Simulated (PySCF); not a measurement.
SMILES [F][SnH2][Cl] (H₂ClFSn) at its PBE0/def2-SVP optimised geometry (Å):

```
5

Sn    -0.4158    -0.7313     0.0000
F     -0.9549    -1.6795     1.5977
Cl    -1.1639    -2.0467    -1.7829
H     -1.2860     0.7313     0.0000
H      1.2860    -0.7313     0.0000
```

Computed with PySCF with PBE0/def2-TZVP, def2 effective core potentials past Kr. The core electrons that the potentials of Sn replace are not part of the density. Cells within 0.4 Å of a nucleus heavier than hydrogen are left out (blank, or x).

Map of the deformation density (molecule minus spherical neutral atoms) (e/bohr³) on the plane z = 0.0 Å:

```
|11111111111111111111111111111|
|11111111111111111111111111111|
|11111111111111111111111111111|
|11111111111111111111111111111|
|11111111111111111111111111111|
|11111111111111111111111111111|
|11111111111111111111111111111|
|11111111111111111111111111111|
|11111111111111111111111111111|
|11111111011111111111111111111|
|11111111123221111111111111111|
|11111111396432111111111111111|
|11111112598632111111111111111|
|11111112577532111111111111111|
|11111112354211112222111111111|
|11111111221020013443111111111|
|111111111103xx204676211111111|
|11111110011xxx604799201111111|
|111111000010xx004675211111111|
|11111110000010113443111111111|
|11111110000000111222111111111|
|11111111100000001111111111111|
|11111111110000001111111111111|
|11111111111100011111111111111|
|11111111111111111111111111111|
|11111111111111111111111111111|
|11111111111111111111111111111|
|11111111111111111111111111111|
|11111111111111111111111111111|
```
Scale: ten equal steps from -0.012 (start of '0') to 0.059 (end of '9'), in the order '0123456789'; x runs from -3.50 to 3.50, y from -3.50 (bottom) to 3.50 (top).
